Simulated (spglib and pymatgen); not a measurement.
Simulated powder pattern, Cu Kα, λ = 1.54184 Å (kinematic, ideal powder, no thermal factors, no anomalous dispersion; the 14 strongest lines at most, above 1 %, up to 2θ = 90°):

| 2θ (°) | I/Imax (%) |
|---|---|
| 24.76 | 9.9 |
| 35.29 | 100 |
| 43.59 | 2.4 |
| 50.77 | 16 |
| 57.28 | 2.7 |
| 63.34 | 32 |
| 74.64 | 9.2 |
| 80.04 | 1.1 |
| 85.35 | 13 |

Question: Pick the candidate that matches the pattern.
A. ScAl3, Pm-3m (No. 221), a = b = c = 4.0878 Å, α = β = γ = 90.00°
B. Mg3Sc, Pm-3m (No. 221), a = b = c = 4.5131 Å, α = β = γ = 90.00°
C. MgSc, Pm-3m (No. 221), a = b = c = 3.5964 Å, α = β = γ = 90.00°
D. MgS, Fm-3m (No. 225), a = b = c = 5.2088 Å, α = β = γ = 90.00°

Answer: C, MgSc, Pm-3m (No. 221), a = b = c = 3.5964 Å, α = β = γ = 90.00°

Other candidates: ScAl3, DFT-relaxed, Materials Project mp-2121; MgS, DFT-relaxed, Materials Project mp-1315; Mg3Sc, DFT-relaxed, Materials Project mp-1185790.

Coordinates from mp-1174 of the Materials Project (computed, not measured). By spglib and pymatgen, symprec 0.01 Å.
